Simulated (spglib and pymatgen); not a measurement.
## Tb$_{7}$PtI$_{12}$: a form to analyse

A powder of Tb7PtI12 is trigonal.

Simulated powder pattern, Ag Kα, λ = 0.560885 Å (kinematic, ideal powder, no thermal factors, no anomalous dispersion; the 18 strongest lines at most, above 1 %, up to 2θ = 30°):

| 2θ (°) | I/Imax (%) |
|---|---|
| 3.83 | 14 |
| 4.10 | 30 |
| 7.67 | 5.0 |
| 9.06 | 10 |
| 9.94 | 5.4 |
| 10.46 | 100 |
| 11.97 | 5.1 |
| 14.81 | 40 |
| 14.82 | 38 |
| 17.39 | 7.2 |
| 18.15 | 6.6 |
| 18.17 | 20 |
| 21.00 | 14 |
| 23.51 | 17 |
| 23.52 | 17 |
| 25.78 | 5.7 |
| 25.80 | 12 |
| 25.81 | 6.0 |

Question: Assign Miller indices and find the cell.

Answer: Centring R, a = 15.685 Å, b = 15.685 Å, c = 10.667 Å, α = 90.00°, β = 90.00°, γ = 120.00°. Lines: 3.83° (1 0 -1 1), 4.10° (1 1 -2 0), 7.67° (2 0 -2 2), 9.06° (1 3 -4 1)+(4 -3 -1 1), 9.94° (2 -1 -1 3)+(1 1 -2 3), 10.46° (4 -1 -3 2)+(3 1 -4 2), 11.97° (5 -3 -2 2)+(2 3 -5 2), 14.81° (1 3 -4 4)+(4 -3 -1 4), 14.82° (5 2 -7 0), 17.39° (8 -2 -6 1)+(7 -5 -2 3), 18.15° (0006), 18.17° (2 6 -8 2)+(8 -6 -2 2), 21.00° (8 -2 -6 4)+(6 2 -8 4), 23.51° (5 2 -7 6)+(7 -5 -2 6), 23.52° (9 1 -10 2)+(11 -6 -5 2), 25.78° (4 -1 -3 8)+(3 1 -4 8), 25.80° (6 5 -11 4)+(10 -9 -1 4), 25.81° (3 9 -12 0)+(9 3 -12 0). The structure behind the pattern has space group R-3, hexagonal axes (No. 148); the lines alone need not fix it.

Coordinates from mp-1205326 of the Materials Project (computed, not measured). Worked out with spglib and pymatgen to 0.01 Å.
